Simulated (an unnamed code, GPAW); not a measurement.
# Geometry or basis: what sets the conductance of cyanobenzenedithiol between two Cu chains, part 2 of 4

Wanted: T(E) of cyanobenzenedithiol between two Cu chains at a relaxed geometry in two programs, beside the unrelaxed structure.

GPAW 26.7.0 and the unnamed code; unnamed-code plane waves; relaxation of the junction with the lead ends held (the session's first sound run).

So far. Step 2 (Relaxing the atoms): The relaxation lowered the energy of the cell by 1.91 eV.

### 3. Plane-wave reference (PBE)

A plane-wave run comes first: its basis does not favour the atoms, so it serves as the reference for the orbital bases.

This step: unnamed-code plane waves; Landauer transmission by layers, zero bias (unnamed code).

File input.yaml:

```yaml
crystal:
  lattice:
    - [14.1581257314, 0.0, 0.0]
    - [0.0, 9.097316965, 0.0]
    - [0.0, 0.0, 33.4806731576]
  atoms:
    - { symbol: Cu, position: [0.5, 0.5, 0.0343481744] }
    - { symbol: Cu, position: [0.5, 0.5, 0.1030445231] }
    - { symbol: Cu, position: [0.5, 0.5, 0.1717408719] }
    - { symbol: Cu, position: [0.5, 0.5, 0.2404372207] }
    - { symbol: Cu, position: [0.4786099724, 0.6170090853, 0.3024488654] }
    - { symbol: Cu, position: [0.5099227881, 0.5112841605, 0.3649173504] }
    - { symbol: S, position: [0.5833091648, 0.4987172678, 0.4207203757] }
    - { symbol: C, position: [0.5223144488, 0.503731107, 0.4663454123] }
    - { symbol: H, position: [0.6543668031, 0.5252265179, 0.4984249101] }
    - { symbol: H, position: [0.3782766173, 0.4838907807, 0.4451498086] }
    - { symbol: C, position: [0.5779588692, 0.5150517331, 0.5011008687] }
    - { symbol: C, position: [0.4231484968, 0.4920349538, 0.4715216698] }
    - { symbol: C, position: [0.5366420766, 0.5117216491, 0.5392277154] }
    - { symbol: C, position: [0.3821294662, 0.4900538407, 0.5090751628] }
    - { symbol: H, position: [0.3056397841, 0.480731672, 0.5117836733] }
    - { symbol: C, position: [0.591165372, 0.5200362091, 0.5746230945] }
    - { symbol: C, position: [0.4363981713, 0.4987844312, 0.5445895976] }
    - { symbol: "N", position: [0.629829115, 0.5257283587, 0.6059072911] }
    - { symbol: S, position: [0.3806147268, 0.4932049214, 0.5910340977] }
    - { symbol: Cu, position: [0.5004758195, 0.5080539575, 0.6323308619] }
    - { symbol: Cu, position: [0.4295405857, 0.4958048978, 0.6966855426] }
    - { symbol: Cu, position: [0.5, 0.5, 0.7595627793] }
    - { symbol: Cu, position: [0.5, 0.5, 0.8282591281] }
    - { symbol: Cu, position: [0.5, 0.5, 0.8969554769] }
    - { symbol: Cu, position: [0.5, 0.5, 0.9656518256] }
kpoints:
  mp_grid: { grid: [1, 1, 3] }
hamiltonian:
  xc: pbe
scf:
  occupations: { method: fermi_dirac, width: 0.1 }
output:
  transmission:
    leads: [[0, 1]]
    e_range: [-2, 2]
    de: 0.025
    kmesh: [1, 1]
    reduced_basis: true
  write_potential: true
  write_density: true
  volumetric_format: npy
```

The run is started by

```console
$ dft run input.yaml --threads 4 --pin off --max-ram 8192MiB --backend cpu --events-out ev --progress --plain --runs-dir out
```

Numbers of over 12 decimals in the logs are rounded to 6 here.

Log:

```text
[...]
Crystal: 25 atoms, lattice volume = 4312.343 Å³
Basis set: ecut = 420 eV, 84295 PW (Γ)
Bands: 166, of which v1, the nominal top of the filled ones, is band 138 counted from 1 (137 counted from 0)
Symmetry: 1 space group operations
[...]
k-points: 2 of 3 (time reversal used)
[...]
SCF iter   1: F=—  HF=-83470.549948 eV  |F-HF|=—  |Δ(HF+E_count)|=         —  Δρ=2.08e-3  dr2=3.04e-1  ethr=1.77e-3  ⟨swp⟩=9.0  Hψ=1529  notcnv=0  defer=16
[...]
SCF iter  15: F=-83470.541852 eV  HF=-83470.541851 eV  |F-HF|=5.56e-7  |Δ(HF+E_count)|=   1.02e-6  Δρ=8.12e-7  dr2=3.90e-8  ethr=3.62e-11  ⟨swp⟩=18.0  Hψ=1285  notcnv=0
SCF 1 converged in 15 iterations: F = -83470.541852 eV  dr2 = 3.90e-8
[...]
transmission: 5 of 47 steps passed
transmission: 10 of 47 steps passed
[...]
transmission: 47 of 47 steps passed
WARN: The output density's exchange-correlation potential varies sharply where the density is thin. Do not read a vacuum level from v_tot or v_xc, or from such a field of the output density. On a cell that repeats whose density bears no net charge and no dipole along the vacuum's axis use v_es (v_loc + v_h of the components); under efield.dipole_correction with no amplitude use v_es + v_field, which holds any externa [...]
SCF converged after 15 iterations
Free energy (F): -83470.541852 eV
[...]
Internal energy: -83470.014021 eV  (E = F + TS)
E sigma→0 (E₀):  -83470.277936 eV
Entropy (-TS):   -0.527831 eV (-21.113 meV/atom)
Fermi energy:    -4.081328 eV
[...]
--- Band table (eV) ---
  k-point 0: bands = [... 134 lower, -4.3618, -4.3232, -4.3122, -4.2199, -4.0932, -3.5815, -2.7887, -2.0545, ... 24 higher]
  k-point 1: bands = [... 134 lower, -4.3619, -4.3238, -4.3154, -4.2257, -4.0920, -3.5777, -2.7935, -2.0532, ... 24 higher]
--- Transmission ---
  basis      : 1137 plane waves across, 47 finite elements along
  points     : 1, standing for a mesh of 1 x 1
  filling    : by the input's occupations and mesh, since the crystals that have channels conduct as metals do. If one of these is a semiconductor, that mesh has misplaced its level
  energies   : 161 from -2.000000 to 2.000000 eV about the Fermi level, 0.025000 eV apart; the leads are filled to 0.000000 eV, and channels, transmission and decay are at 0.000000 eV
  crystal 0  : Cu1, at the sites [0, 1], period 2.3000 Å, over 18.40 Å; its Hamiltonian steps by up to 10.6 meV
    offset         : up to 0.0000 Å between an atom of the period and one for which it stands
    filled         : 141.7 meV over the level at which it is neutral
    channels       : 1.000000e0 a spin
    conductance    : 6.0255e13 S/m² at 300 K; may be off by some 0.0 % by where its bands' edges are placed, 33.5 % from the distance to neutral
  junction   : crystal 0 to crystal 0, 0.70 to 31.88 Å
    transmission   : 1.148692e-5 a spin
    conductance    : 3.5968e10 S/m² at 300 K (3.7846e10 on every other energy)
    error estimate : 5.2 % from the energy spacing and 0.5 % from band edges of the leads and from resonances (wavevectors taken as independent; lower de), 80.3 % from the steps of its leads' Hamiltonians or their offsets (lay more layers), 2072.8 % from the distance to neutral
    resistance     : 2.7786e1 Ω µm² beyond half of each lead's own
```

Wall time 7.6 h (4 threads of Arm Neoverse N1, shared host); peak memory 6.4 GiB; 26 h of CPU time.

Reading the cycles: dr2 is the Hartree energy of the density residual (eV), the measure of convergence; HF is the Harris–Foulkes estimate of the energy, which meets the free energy F at convergence.

This step gave:

- free energy: -83470.5419 eV
- lead level: 0 eV from the Fermi level
- transmission at the Fermi level (one spin): 1.15e-5
- open channels of the lead at the Fermi level (one spin): 1
- step of the potential along the lead: 10.6 meV
- offset of the lead: 0 Å
- filling of the lead less its bulk value, in size: 141.7 meV
- conductance: 5.98e-4 G₀

One spin. Transmission, zone mean against energy, zero at the Fermi level:

energy (eV), log10 transmission, zone mean and a bar from the least value:
```
   -2.000       -3.8 #######
   -1.900       -3.9 #######
   -1.800       -0.5 ############################
   -1.775       -0.2 ##############################
   -1.700       -0.7 ###########################
   -1.600       -1.5 ######################
   -1.500       -1.7 ####################
   -1.400       -2.6 ###############
   -1.300       -1.7 ####################
   -1.200       -1.2 #######################
   -1.100       -0.5 ############################
   -1.000       -0.5 ############################
   -0.950       -0.4 #############################
   -0.900       -0.4 #############################
   -0.800       -0.4 #############################
   -0.750       -0.2 ##############################
   -0.700       -0.7 ###########################
   -0.600       -0.7 ##########################
   -0.500       -1.6 #####################
   -0.400       -1.6 #####################
   -0.300       -1.4 ######################
   -0.200       -1.4 #######################
   -0.100       -2.0 ##################
    0.000       -4.9 
    0.100       -4.1 #####
    0.200       -3.9 #######
    0.300       -3.8 #######
    0.400       -3.8 #######
    0.500       -3.8 #######
    0.600       -3.9 #######
    0.700       -3.9 ######
    0.800       -3.9 ######
    0.900       -3.9 ######
    1.000       -3.9 ######
    1.100       -3.9 ######
    1.200       -3.9 ######
    1.300       -3.9 #######
    1.400       -3.8 #######
    1.500       -3.7 ########
    1.600       -3.6 ########
    1.700       -3.5 #########
    1.800       -3.3 ##########
    1.900       -3.1 ###########
    2.000       -2.8 #############
```

One spin. Table of open channels, zone mean by energy, zero at the Fermi level:

```tsv
energy (eV)	open channels, zone mean
-2.000	1
-1.900	1
-1.800	3
-1.700	3
-1.600	3
-1.500	3
-1.400	3
-1.300	3
-1.200	3
-1.100	4
-1.000	4
-0.900	6
-0.800	6
-0.700	6
-0.600	6
-0.500	4
-0.400	4
-0.300	4
-0.200	3
-0.100	1
0.000	1
0.100	1
0.200	1
0.300	1
0.400	1
0.500	1
0.600	1
0.700	1
0.800	1
0.900	1
1.000	1
1.100	1
1.200	1
1.300	1
1.400	1
1.500	1
1.600	1
1.700	1
1.800	1
1.900	1
2.000	1
```

Crystal 0, spin -, k parallel (0, 0); distinct values, listed up to 1.5 1/Å. Im kz of the slowest decaying states against energy, zero at the Fermi level:

```tsv
energy (eV)	decay 1 (Å⁻¹)	decay 2 (Å⁻¹)	decay 3 (Å⁻¹)	decay 4 (Å⁻¹)
-2.0000	0.335	0.335	0.672	1.11
-1.7500	0.573	1.02	1.02	1.26
-1.5000	0.445	0.888	0.888	1.24
-1.2500	0.248	0.700	0.701	1.21
-1.0000	0.316	0.316	1.19	1.23
-0.7500	5.2e-4	1.17	1.21	1.22
-0.5000	0.389	0.389	1.14	1.19
-0.2500	0.735	0.735	1.12	1.17
0.0000	0.220	0.221	0.331	0.918
0.2500	0.317	0.317	0.467	1.05
0.5000	0.371	0.371	0.566	1.05
0.7500	0.402	0.403	0.644	1.03
1.0000	0.417	0.419	0.709	1.00
1.2500	0.420	0.422	0.764	0.976
1.5000	0.410	0.414	0.812	0.941
1.7500	0.390	0.395	0.855	0.904
2.0000	0.358	0.366	0.866	0.893
```

Crystal 0, spin -, k parallel (0, 0). Re kz of states that move upwards against energy, zero at the Fermi level:

```tsv
energy (eV)	channel 1 (Å⁻¹)	channel 2 (Å⁻¹)	channel 3 (Å⁻¹)	channel 4 (Å⁻¹)	channel 5 (Å⁻¹)	channel 6 (Å⁻¹)
-2.0000	0.572	-	-	-	-	-
-1.7500	-1.16	-1.16	0.629	-	-	-
-1.5000	-0.909	-0.909	0.685	-	-	-
-1.2500	-0.744	-0.744	0.746	-	-	-
-1.0000	-0.602	-0.602	0.283	0.815	-	-
-0.7500	-0.468	0.713	0.713	0.903	-	-
-0.5000	-0.327	-0.327	0.592	1.03	-	-
-0.2500	-0.140	-0.140	0.680	1.31	-	-
0.0000	0.747	-	-	-	-	-
0.2500	0.800	-	-	-	-	-
0.5000	0.846	-	-	-	-	-
0.7500	0.887	-	-	-	-	-
1.0000	0.924	-	-	-	-	-
1.2500	0.959	-	-	-	-	-
1.5000	0.992	-	-	-	-	-
1.7500	1.02	-	-	-	-	-
2.0000	1.06	-	-	-	-	-
```

The electrostatic potential energy of an electron (with the applied field's), less the Fermi level, planar mean oscillates, so the rows of the table below give means over windows of 1 Å about each position, cut where the curve ends. Its first 14 maxima inside the range that stand out by 2 % of the span (Å: eV): 2.2: 5.00, 4.6: 4.97, 6.8: 4.94, 9.1: 4.77, 11.2: 4.76, 13.1: 4.72, 14.9: 4.36, 16.2: 4.02, 17.6: 4.04, 18.7: 4.14, 19.8: 3.79, 22.3: 4.90, 24.4: 4.90, 26.6: 4.98. Its first 14 minima: 1.2: 4.20, 3.4: 4.18, 5.8: 4.17, 8.0: 4.08, 10.1: 4.05, 12.2: 4.02, 14.3: 4.18, 15.8: 3.54, 17.0: 3.25, 18.2: 3.48, 19.3: 3.66, 20.1: 3.70, 23.4: 4.16, 25.4: 4.16.

Table of electrostatic potential energy of an electron (with the applied field's), less the Fermi level, planar mean by z; means over each step:

```tsv
z (Å)	electrostatic potential energy of an electron (with the applied field's), less the Fermi level, planar mean (eV)
0	4.91
1	4.35
2	4.81
3	4.51
4	4.57
5	4.72
6	4.35
7	4.83
8	4.20
9	4.64
10	4.18
11	4.60
12	4.18
13	4.53
14	4.26
15	4.20
16	3.77
17	3.53
18	3.73
19	3.90
20	3.76
21	4.10
22	4.72
23	4.39
24	4.63
25	4.46
26	4.58
27	4.72
28	4.40
29	4.89
30	4.32
31	4.88
32	4.45
33	4.63
```

The valence density, planar mean oscillates, so the rows of the table below give means over windows of 2.23 Å about each position, cut where the curve ends. Its maxima inside the range that stand out by 2 % of the span (Å: e/Å³): 1.2: 0.205, 3.4: 0.207, 5.8: 0.203, 8.0: 0.208, 10.1: 0.208, 12.2: 0.208, 16.8: 0.0641, 21.1: 0.213, 23.4: 0.206, 25.4: 0.208, 27.7: 0.203, 30.1: 0.207, 32.3: 0.205. Its minima: 2.2: 0.00838, 4.6: 0.00809, 6.8: 0.00840, 9.1: 0.0100, 11.2: 0.0101, 13.1: 0.0165, 18.7: 0.0463, 22.3: 0.00916, 24.4: 0.0100, 26.6: 0.00822, 28.9: 0.00819, 31.2: 0.00833.

The valence density, planar mean by z; means over each step:

```tsv
z (Å)	valence density, planar mean (e/Å³)
1.11	0.0659
3.34	0.0659
5.57	0.0660
7.80	0.0661
10.03	0.0670
12.26	0.0681
14.49	0.0345
16.72	0.0571
18.95	0.0544
21.18	0.0855
23.41	0.0667
25.64	0.0660
27.87	0.0659
30.10	0.0659
32.33	0.0691
```

The largest of the program's own error estimates on the conductance is 2073 %. T at the Fermi level is 1.1e-5 of 1 open channels a spin.

### 4. Double-zeta polarised basis

Localised orbitals split the wire into layers that couple to their neighbours alone, which is what the Green's function method needs; double zeta with polarisation is the usual level for numbers.

This step: GPAW LCAO, PAW setups; Landauer transmission from Green's functions with principal layers (ASE), zero bias (GPAW 26.7.0).

File run.py:

```python
import json
import numpy as np
from ase import Atoms
from ase.transport.calculators import TransportCalculator
from gpaw import GPAW, FermiDirac
from gpaw.lcao.tools import get_lcao_hamiltonian
from scipy.linalg import eigh

# The junction with lead layers at both ends, along the third cell vector
device = Atoms(
    ['Cu', 'Cu', 'Cu', 'Cu', 'Cu', 'Cu', 'S', 'C', 'H', 'H', 'C', 'C', 'C', 'C', 'H', 'C', 'C', 'N', 'S', 'Cu', 'Cu', 'Cu', 'Cu', 'Cu', 'Cu'],
    positions=[
        [7.07906, 4.54866, 1.15000],
        [7.07906, 4.54866, 3.45000],
        [7.07906, 4.54866, 5.75000],
        [7.07906, 4.54866, 8.05000],
        [6.77622, 5.61313, 10.12619],
        [7.21955, 4.65131, 12.21768],
        [8.25856, 4.53699, 14.08600],
        [7.39499, 4.58260, 15.61356],
        [9.26461, 4.77815, 16.68760],
        [5.35569, 4.40211, 14.90392],
        [8.18281, 4.68559, 16.77719],
        [5.99099, 4.47620, 15.78686],
        [7.59785, 4.65529, 18.05371],
        [5.41024, 4.45818, 17.04418],
        [4.32729, 4.37337, 17.13486],
        [8.36979, 4.73093, 19.23877],
        [6.17858, 4.53760, 18.23323],
        [8.91720, 4.78272, 20.28618],
        [5.38879, 4.48684, 19.78822],
        [7.08580, 4.62193, 21.17086],
        [6.08149, 4.51049, 23.32550],
        [7.07906, 4.54866, 25.43067],
        [7.07906, 4.54866, 27.73067],
        [7.07906, 4.54866, 30.03067],
        [7.07906, 4.54866, 32.33067]],
    cell=[[14.15813, 0.0, 0.0], [0.0, 9.09732, 0.0], [0.0, 0.0, 33.48067]],
    pbc=True)

# One principal layer of the lead: the first 3 atoms of the device
lead = Atoms(
    ['Cu', 'Cu', 'Cu'],
    positions=[
        [7.07906, 4.54866, 1.15000],
        [7.07906, 4.54866, 3.45000],
        [7.07906, 4.54866, 5.75000]],
    cell=[[14.15813, 0.0, 0.0], [0.0, 9.09732, 0.0], [0.0, 0.0, 6.9]],
    pbc=True)

settings = dict(mode='lcao', basis='dzp', xc='PBE', h=0.18,
                occupations=FermiDirac(0.1), maxiter=250,
                mixer=dict(beta=0.1, nmaxold=8, weight=100.0),
                convergence=dict(density=0.0001))
energies = np.arange(-2, 2 + 1e-9, 0.025)
eta = 0.0001
n1, n2 = 1, 1
# k and -k transmit alike, so half of the mesh across the current serves
mesh = [(i, j) for i in range(n1) for j in range(n2) if (i, j) <= (-i % n1, -j % n2)]
weights = np.array([1 if (i, j) == (-i % n1, -j % n2) else 2 for i, j in mesh]) / (n1 * n2)

# [... helper functions left out ...]
fermi_lead = ground_state(lead, (1, 1, 16), 'lead.txt')
fermi_device = ground_state(device, (1, 1, 3), 'device.txt')
# [... loop over the mesh left out, but for ...]
        # Shift the lead onto the potential of the device's first layer
        shift = ((H[:, 0, 0] - H0[:, 0, 0]) / S0[0, 0]).real.mean()
# [...]
kT = 8.617333e-5 * 300
bias = [0.1, 0.2, 0.5, 1.0, 1.5, 2.0]
# [... integrals and printing left out ...]
```

The run is started by

```console
$ OMP_NUM_THREADS=1 OPENBLAS_NUM_THREADS=1 python run.py
```

Log:

```text
basis functions: device 325, principal layer 45
Fermi level: lead -3.9745 eV, device -3.7861 eV; lead shifted by 0.0007 eV
largest coupling past the next layer 4.59e-05 eV, largest misfit of the first layer 0.042 eV
  E-E_F (eV)   T (one spin)  [channel counts left out]
    -2.000    1.6135e-05
    -1.975    9.4955e-05
    -1.950    1.7222e-04
    -1.925    2.1477e-04
    -1.900    2.3176e-04
    -1.875    2.4566e-04
    -1.850    3.1494e-04
    -1.825    8.5311e-04
    -1.800    1.6310e-02
    -1.775    3.9693e-03
    -1.750    3.2628e-03
    -1.725    1.0710e-02
    -1.700    1.0494e-02
    -1.675    1.1586e-02
    -1.650    7.5673e-03
    -1.625    5.7689e-03
[...]
1.825    4.5925e-04
     1.850    5.1304e-04
     1.875    5.8013e-04
     1.900    6.7063e-04
     1.925    8.1877e-04
     1.950    1.3021e-03
     1.975    1.1855e-04
     2.000    6.0987e-04
conductance at 300 K: 0.00066988 G0 a cell; thermopower 353.6 uV/K
current from the zero-bias T(E) at 0.1 V: 0.0078766 uA
current from the zero-bias T(E) at 0.2 V: 0.035778 uA
current from the zero-bias T(E) at 0.5 V: 0.35286 uA
current from the zero-bias T(E) at 1.0 V: 0.76788 uA
current from the zero-bias T(E) at 1.5 V: 3.4834 uA
current from the zero-bias T(E) at 2.0 V: 6.7315 uA
```

This step gave:

```yaml
conductance: 6.70e-4 G₀
largest_coupling_past_the_next_principal_layer: 4.59e-5 eV
largest_misfit_of_the_first_principal_layer: 0.04191 eV
shift_that_aligns_the_lead: 7.20e-4 eV
basis_functions_of_the_junction: 325
basis_functions_of_a_principal_layer: 45
transmission_at_the_fermi_level_one_spin: 1.73e-5
```

One spin. The transmission, zone mean by energy, zero at the Fermi level:

```tsv
energy (eV)	transmission, zone mean
-2.000	1.6e-5
-1.900	2.3e-4
-1.800	0.0163
-1.700	0.0105
-1.600	0.00516
-1.500	0.00519
-1.400	0.00252
-1.300	0.0104
-1.200	0.0364
-1.125	0.297
-1.100	0.251
-1.000	0.149
-0.900	0.149
-0.825	0.248
-0.800	0.164
-0.700	0.216
-0.675	0.304
-0.600	0.0663
-0.500	0.0377
-0.400	0.0149
-0.300	0.0186
-0.200	0.0370
-0.150	0.0505
-0.100	0.00837
0.000	1.7e-5
0.100	5.3e-5
0.200	9.7e-5
0.300	1.1e-4
0.400	1.0e-4
0.500	9.7e-5
0.600	9.1e-5
0.700	8.7e-5
0.800	8.4e-5
0.900	8.4e-5
1.000	8.6e-5
1.100	9.1e-5
1.200	1.0e-4
1.300	1.1e-4
1.400	1.4e-4
1.500	1.7e-4
1.600	2.1e-4
1.700	2.9e-4
1.800	4.1e-4
1.900	6.7e-4
2.000	6.1e-4
```

Not self-consistent under bias; the bias window is split evenly. Table of current through one cell, from the zero-bias transmission by bias:

```tsv
bias (V)	current through one cell, from the zero-bias transmission (μA)
0.100	0.00788
0.200	0.0358
0.500	0.353
1.000	0.768
1.500	3.48
2.000	6.73
```

Table of transmission of the three most open eigenchannels by energy, zero at the Fermi level:

```tsv
energy (eV)	channel 1	channel 2	channel 3
-2.000	1.6e-5	0	0
-1.900	2.3e-4	0	0
-1.800	0.0163	1.3e-11	0
-1.700	0.00902	0.00148	7.7e-7
-1.600	0.00489	2.7e-4	1.5e-6
-1.500	0.00502	1.7e-4	2.0e-7
-1.400	0.00188	6.3e-4	1.5e-7
-1.300	0.00669	0.00373	5.6e-6
-1.200	0.0298	0.00583	8.6e-4
-1.100	0.237	0.0127	0.00109
-1.000	0.141	0.00658	0.00106
-0.900	0.143	0.00512	9.8e-4
-0.800	0.146	0.0160	0.00164
-0.700	0.211	0.00441	1.7e-4
-0.600	0.0629	0.00332	1.2e-4
-0.500	0.0364	0.00113	9.5e-5
-0.400	0.0146	2.3e-4	9.3e-6
-0.300	0.0185	9.8e-5	2.5e-6
-0.200	0.0370	2.8e-5	2.2e-7
-0.100	0.00837	2.7e-12	0
0.000	1.7e-5	0	0
0.100	5.3e-5	0	0
0.200	9.7e-5	0	0
0.300	1.1e-4	0	0
0.400	1.0e-4	0	0
0.500	9.7e-5	0	0
0.600	9.1e-5	0	0
0.700	8.7e-5	0	0
0.800	8.4e-5	0	0
0.900	8.4e-5	0	0
1.000	8.6e-5	0	0
1.100	9.1e-5	0	0
1.200	1.0e-4	0	0
1.300	1.1e-4	0	0
1.400	1.4e-4	0	0
1.500	1.7e-4	0	0
1.600	2.1e-4	0	0
1.700	2.9e-4	0	0
1.800	4.1e-4	0	0
1.900	6.7e-4	0	0
2.000	6.1e-4	0	0
```

One computed point stands apart from its neighbours (T = 4.8e-7 at 0.025 eV, between 1.7e-5 and 1.4e-5), which enters the thermal average. Couplings past the next layer reach 4.6e-5 eV, small enough to drop; the matrix elements of the cell's first layer differ from the bulk lead's by up to 0.042 eV. That layer keeps its own values in the calculation, and only beyond it is the lead taken as perfect. The Fermi levels of lead and junction count from different zeros of potential, one for each periodic cell; with both set to zero, the small remaining shift is what aligns them. By hand: G = 6.70e-4 × 77.48 μS = 0.0519 μS, a resistance of 19266 kΩ; at 0.1 V a linear junction would pass 0.00519 μA, and the integral over the bias window gives 0.00788 μA.

(Part 2 of 4 ends here.)

[Logs are printed without paths, hosts, clocks, repeated set-up lines and the standing remarks that a program may print on its own settings, such as how far it seeks lower states.]

[Hosts, paths, dates, database ids (printed as entryN), source tags and the programs' standing remarks are cut or masked in the printed files.]
